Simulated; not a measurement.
disilene (H4Si2), singlet, at a GFN2-xTB geometry; HF/def2-SV(P) run with an electronic-structure code.

The program was given this input:
Input for the program:
```yaml
crystal:
  periodic: [false, false, false]
  atoms:
    - {symbol: Si, position_ang: [-1.05350949, -0.05323588, -0.30271523]}
    - {symbol: Si, position_ang: [1.05554370, 0.05565741, 0.30727374]}
    - {symbol: H, position_ang: [-1.93205500, 1.09221829, -0.03288854]}
    - {symbol: H, position_ang: [-1.86772464, -1.21039057, 0.09173316]}
    - {symbol: H, position_ang: [1.91897679, -1.10625507, 0.05619987]}
    - {symbol: H, position_ang: [1.85232406, 1.19052591, -0.17886356]}
basis:
  gaussian:
    orbitals: def2-SV_P_.json
hamiltonian:
  xc: hf
```
The basis file holds def2-SV(P) in the JSON format of the Basis Set Exchange.

### Question
Predict the main parts of the log of this run.

### Answer

```
Functional definition: HF
460 factors; integrals over basis functions are off by at most 8.8e-4 eV
mean field evaluation 1: about -15779.5095 eV, gradient 1.1e1 eV
mean field evaluation 2: about -15779.5096 eV, gradient 1.1e1 eV
mean field evaluation 4: about -15780.2793 eV, gradient 4.6e-1 eV
mean field evaluation 8: about -15780.2813 eV, gradient 1.0e-5 eV
mean field -15780.28125852 eV, -579.9146399916 hartree, gradient 1.1e-5 eV, S^2 0.000000; 0 other end points of the search recorded, 0 dependent functions left out
reference -15780.28125852 eV, -579.9146399916 hartree; 16, 16 occupied and 28, 28 virtual orbitals, 460 factors
Total energy: -15780.28125852 eV, -579.9146399916 hartree
```
